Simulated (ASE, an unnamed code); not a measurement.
# Localised basis functions on Ge(100) slab, H on both faces (90 atoms), part 2 of 2

Aim: test how closely localised support functions follow the reference on Ge(100) slab, H on both faces (90 atoms), and at what cost. A setting counts as converged where the r.m.s. difference of forces stays under 1 % of the r.m.s. force.

unnamed code; Kohn-Sham DFT, PBE, PAW (set soft_2), plane waves.

The cell: 54 Ge and 36 H. Beside vacuum, support functions can miss their usual error bounds without a warning. Sampling is at Γ alone, for a cell whose shortest periodic width is 12 Å.

So far: Starting point; Plane-wave single point.

## Step 3: Structure statistics

These statistics describe the geometry on which the runs were made.

Normalised to the volume that the atoms fill. g(r), total and by pair (bins of 0.2 Å):

```csv
r (Å),total,Ge-Ge,Ge-H,H-H
1.40,1.01,0.00,1.06,3.15
1.60,2.63,0.00,3.96,4.55
1.80,0.00,0.00,0.00,0.00
2.00,0.00,0.00,0.00,0.00
2.20,0.00,0.00,0.00,0.00
2.40,2.55,6.23,0.00,1.91
2.60,0.22,0.20,0.00,0.91
2.80,0.40,0.00,0.82,0.00
3.00,0.27,0.00,0.56,0.00
3.20,0.68,0.00,1.42,0.00
3.40,0.35,0.00,0.72,0.00
3.60,0.00,0.00,0.00,0.00
3.80,0.00,0.00,0.00,0.00
4.00,3.40,6.78,0.55,4.37
4.20,1.61,0.00,2.85,1.49
4.40,0.31,0.00,0.52,0.41
4.60,1.09,2.78,0.00,0.57
4.80,0.86,1.79,0.11,0.99
5.00,0.41,0.00,0.84,0.00
5.20,0.38,0.00,0.79,0.00
5.40,0.44,0.00,0.87,0.16
5.60,0.95,1.56,0.00,2.44
5.80,0.07,0.13,0.00,0.15
6.00,0.39,0.01,0.81,0.00
6.20,0.87,2.23,0.14,0.00
6.40,0.36,0.00,0.65,0.30
6.60,0.85,0.00,1.73,0.11
6.80,0.41,0.38,0.31,0.75
```

Bonds by pair of elements; cutoffs follow the first minimum of g(r), held within bounds set by covalent radii, and pairs that aren't listed don't count as bonded:

| pair A-B | cutoff (Å) | bonds | mean length (Å) | spread (Å) | shortest (Å) | B about A | A about B |
| --- | --- | --- | --- | --- | --- | --- | --- |
| Ge-Ge | 2.88 | 90 | 2.45 | 0.026 | 2.39 | 3.33 | 3.33 |
| Ge-H | 1.94 | 36 | 1.52 | 0.033 | 1.44 | 0.667 | 1 |

How many atoms have how many bonded neighbours:

```
element  mean   1   4
     Ge     4   0  54
      H     1  36   0
```

Bond angles (no mean is given where the spread exceeds 20°):

```csv
angle,count,mean (°),spread (°)
Ge-Ge-Ge,234,109,0.9
Ge-Ge-H,72,109,1.4
H-Ge-H,18,110,1.8
```

First main peaks of g(r), for some of the pairs, lie near 2.45 Å (Ge-Ge), 1.52 Å (Ge-H) and 1.50 Å (H-H). With the cutoffs above, all Ge atoms have 4 and all H atoms have 1 bonded neighbour. The Ge-Ge-Ge angle averages 109° with a spread of 0.9°.

A closer look about Ge19, which bears the longest force: 8 atoms, nearest first, numbered in the order of the input, with positions taken from that point.

```csv
atom,x,y,z,distance (Å),bonds,intrinsic-atomic-orbital charge (e),Fx,Fy,Fz (eV/Å)
Ge19,0.00,0.00,0.00,0.00,4,0.15,-0.01,-0.95,2.05
H68,0.03,1.19,-0.81,1.44,1,-0.06,0.01,1.19,-1.08
H67,0.01,-1.24,-0.83,1.49,1,-0.06,-0.01,-0.32,-0.51
Ge38,2.02,-0.02,1.46,2.49,4,-0.03,-0.44,0.04,-0.15
Ge20,-2.03,-0.03,1.46,2.50,4,-0.03,0.22,0.12,-0.41
H71,-0.01,2.73,-0.81,2.85,1,-0.06,0.04,0.31,-0.08
H76,0.01,-2.79,-0.83,2.91,1,-0.05,-0.01,0.25,-0.46
Ge37,3.98,-0.04,0.04,3.98,4,0.13,0.26,0.68,-0.06
```

The column of bonds counts only the pairs Ge-Ge within 2.88 Å, Ge-H within 1.94 Å; other neighbours, such as metal atoms beside each other in a compound, aren't counted, and periodic images can show an atom twice.

## Step 4: Support functions medium

With localised support functions most steps grow linearly with size, though the diagonalisation grows faster unless the density matrix is cut; this run measures error and cost at this size.

This step: Kohn-Sham DFT, PBE, PAW (set soft_2), localised support functions (medium) (unnamed code).

input.yaml

```yaml
crystal:
  lattice:
    - [12.00243, 0.0, 0.0]
    - [0.0, 12.00243, 0.0]
    - [0.0, 0.0, 20.83919]
  atoms:
    [... the 90 atom lines of step 2 ...]
kpoints:
  mp_grid: { grid: [1, 1, 1] }
hamiltonian:
  xc: pbe
scf:
  occupations: { method: gaussian, width: 0.05 }
  eigensolver: { kind: { support_functions: { accuracy: medium } } }
  mixing: { beta: 0.4 }
  max_iter: 150
output:
  forces: true
  eigenvalues: true
```

Started as:

```console
> dft run input.yaml --threads 8 --pin off --max-ram 15872MiB --backend cpu --events-out ev --progress --plain --runs-dir out
```

Numbers of over 12 decimals in the logs are rounded to 6 here.

Output:

```text
Warning: scf.eigensolver.kind.support_functions: disabling space-group detection — the functions' gradient is summed over unrotated k-points, so no spatial operation reduces the k-mesh or symmetrises the density; time reversal is kept, so that k and −k are solved as one point where they differ and the mesh holds both, and exact exchange and, on two spinor components, a DFT+U term hold to it where the run has them: [...]
settings of this run that can trade accuracy for cost: scf.eigensolver.kind.support_functions [...]
[...]
Crystal: 90 atoms, lattice volume = 3002.059 Å³
Basis set: ecut = 420 eV, 58645 PW (Γ), exchange–correlation on 162×162×288 points (8 copies of the dense FFT grid, shifted against one another)
Bands: 476, of which v1, the nominal top of the filled ones, is band 396 counted from 1 (395 counted from 0)
Symmetry: 1 space group operations
k-points: 1
[...]
SCF iter   1: F=—  HF=-232473.530503 eV  |F-HF|=—  |Δ(HF+E_count)|=         —  Δρ=3.29e-2  dr2=2.61e1  ethr=1.00e-1
[...]
SCF iter  11: F=-232481.454166 eV  HF=-232481.454166 eV  |F-HF|=3.42e-7  |Δ(HF+E_count)|=   6.62e-4  Δρ=6.16e-6  dr2=1.21e-6  ethr=2.24e-9
SCF 1 converged in 11 iterations: F = -232481.460825 eV  dr2 = 1.21e-6
[...]
SCF converged after 11 iterations
Stability not checked: this state was not tested for a lower state beside it, because the mixer in use, unlike msr1, does not test its closes by its own steps (another_mixer; see scf.mixing.algorithm and scf.lower_state_search)
Free energy (F): -232481.460825 eV
[...]
Internal energy: -232481.460825 eV  (E = F + TS)
E sigma→0 (E₀):  -232481.460825 eV
Fermi energy:    1.457023 eV
[...]
--- Forces (eV/Å), atoms counted from 1 ---
  atom   1  Ge     0.06102105    -0.43882986     1.31092084
  atom   2  Ge    -0.09899866    -0.53775989    -0.19770634
  atom   3  Ge    -0.00303409     0.14340535     0.32952773
  atom   4  Ge    -0.51785356     0.00458780     0.08797330
  atom   5  Ge     0.61677662    -0.00317190     0.24787453
  atom   6  Ge    -0.26701407    -0.75676088    -0.19108662
  atom   7  Ge    -0.41571355     0.12213645     0.87828564
  atom   8  Ge     0.48545818     0.13223038    -0.34313476
  atom   9  Ge    -0.19159804     0.21105582    -0.00012506
  atom  10  Ge     0.06974372    -0.13001167    -0.21388675
  atom  11  Ge     0.23906977     0.20870015     0.01610702
  atom  12  Ge    -0.25082779    -0.39485626    -0.38541276
  atom  13  Ge     0.07036670    -0.23716142     0.46880538
  atom  14  Ge    -0.20729418    -0.32119699    -0.37612867
[...]
atom  89  H      0.02591725    -0.34791007     0.02775775
  atom  90  H      0.02190675    -0.34216683     0.48193967
  max |Σ_I F_I| component: 5.50e-3 eV/Å
--- Band table (eV) ---
[...]
```

Run time: 59 s. Hardware: 8 threads of Arm Neoverse V2, shared host; peak memory 4.3 GiB.

The program notes that the band table was not solved further than the SCF left it and it switched symmetry off.

Keys that differ from the reference: support_functions.accuracy = "medium", scf.max_iter = 150 and scf.mixing.beta = 0.4.

Forces differ from the reference by 1.1 meV/Å r.m.s., 0.29 % of their size, well within a tolerance of 1 %; the energy by -1.8 meV/atom. It took 59 s and 11 cycles; the reference's time can't be set against it, since the two runs asked for unlike analyses.

## Step 5: Cost against change

Differences are against the plane-wave reference (Kohn-Sham DFT, PBE, PAW (set soft_2), plane waves), whose r.m.s. force component is 0.401 eV/Å. Energies are set beside the reference only for runs with its functional, potentials and electron count. Times are for 8 threads of Arm Neoverse V2, shared host. The reference's time includes the DOS and grids, which some other runs skip.

```
                     run  Δ force, r.m.s. (meV/Å)  share of r.m.s. force (%)  Δ energy (meV/atom)  Δ gap (eV)  cycles  time  host memory (GiB)
               reference                        -                          -                    -           -      10  32 s                3.9
support functions medium                     1.15                      0.287                -1.78      1.0e-4      11  59 s                4.3
```

## Step 6: Results

```json
{
  "free energy per atom": "-2583.1256 eV/atom",
  "r.m.s. force component": "0.4008 eV/Å",
  "gap (highest filled to lowest empty level)": "1.222 eV",
  "potential in mid-vacuum, over the Fermi level": "3.844 eV",
  "wall time of the 2 DFT runs": "90 s"
}
```

In words: Against plane waves at 420 eV, the forces differ by 1.1 meV/Å (0.29 %) with support functions medium. At 90 atoms the run with support functions medium takes roughly 1.9 times the time of plane waves (whose run also made extra analyses, so the like-for-like ratio is larger), in 11 SCF cycles against 10. Differences between support functions and plane waves include what basis error the plane-wave run still has.

Between filled and empty levels lie 1.22 eV at Γ alone; the mesh holds the band edges only if they fold onto it, so the gap at this level can be narrower or closed, and states at the surface or the caps may set it. The potential stands 4.46 eV above the highest filled level over the upper face and 4.45 eV under the lower one, a reading of the ionisation potential at this level on the run's k-points. With the cutoffs above, all Ge atoms have 4 and all H atoms have 1 bonded neighbour.

What to keep in mind: The geometry was built by rule, was displaced at random and isn't relaxed at this level: its force components are 0.40 eV/Å r.m.s.

[Logs are printed without paths, hosts, clocks, repeated set-up lines and the standing remarks that a program may print on its own settings, such as how far it seeks lower states.]

[Hosts, paths, dates, database ids (printed as entryN), source tags and the programs' standing remarks are cut or masked in the printed files.]
